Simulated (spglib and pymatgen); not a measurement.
The cell below is in an arbitrary setting: basis, origin, orientation and order of atoms are not standard.

```xyz
36
Lattice="0.0000 0.0000 3.9654 12.4373 0.0000 3.9654 -6.2187 10.7710 0.0000" Properties=species:S:1:pos:R:3 pbc="T T T"
Dy     4.6269     3.2181     4.3563
Dy    -2.7340     8.7866     2.3736
Dy     1.2007     5.1962     4.3563
Dy     4.6269     7.1743     4.3563
Dy     9.7034     1.6059     6.3389
P     -0.5494     8.4861     4.3562
P      5.7838     5.1962     6.3390
P      2.6527    10.3347     4.3562
P     -0.5493     1.9064     0.3909
P      2.6526     0.0577     4.3562
P      2.3353     7.1872     2.3736
P      8.3508     7.0449     4.3562
P      5.8034     1.1802     2.3736
P      2.3353     3.2051     2.3736
P      8.3508     3.3475     4.3562
P      5.8034     9.2121     6.3390
P     -1.1524     5.1962     2.3736
Ru     7.3310     1.2472     4.3562
Ru     3.4424     9.2605     6.3389
Ru    -1.8583     3.8398     0.3909
Ru    -0.0139     7.2650     2.3736
Ru     1.7262     8.2422     4.3563
Ru     3.4848     5.1962     2.3736
Ru     7.0257     7.1917     6.3389
Ru    -5.1064     9.1453     0.3909
Ru    -0.0139     3.1275     2.3736
Ru     0.7141     0.3971     2.3736
Ru     9.0263     5.1962     6.3390
Ru     4.9816    10.5016     4.3562
Ru     7.0021     5.1962     4.3563
Ru    -1.2371    10.6618     4.3562
Ru     0.7141     9.9952     2.3736
Ru     1.7262     2.1501     4.3563
Ru     7.0256     3.2007     6.3389
Ru    -1.8584     6.5527     4.3562
Ru     3.4425     1.1319     2.3736
```

Task: What is the symmetry of this crystal? Give space group, standard cell and sites.

Result: Hexagonal, point group -6m2, Pearson symbol hP36; the primitive cell holds 36 atoms. Sites, in one of the equivalent choices of origin:

Space group P-62m (No. 189); a = b = 12.437 Å, c = 3.965 Å, α = β = 90.00°, γ = 120.00°

```
atom  site  symmetry       x       y       z
----  ----  --------  ------  ------  ------
Dy      2c      -6..  0.3333  0.6667  0.0000
Dy      3g       m2m  0.1836  0.1836  0.5000
P       3f       m2m  0.0000  0.6271  0.0000
P       6k       m..  0.1716  0.4771  0.5000
P       3f       m2m  0.0000  0.1849  0.0000
Ru      6j       m..  0.1853  0.3773  0.0000
Ru      6k       m..  0.1259  0.6334  0.5000
Ru      1a      -62m  0.0000  0.0000  0.0000
Ru      3g       m2m  0.7172  0.7172  0.5000
Ru      3f       m2m  0.0000  0.4456  0.0000
```

Coordinates from mp-8760 of the Materials Project (computed, not measured). Analysis: spglib and pymatgen, 0.01 Å.
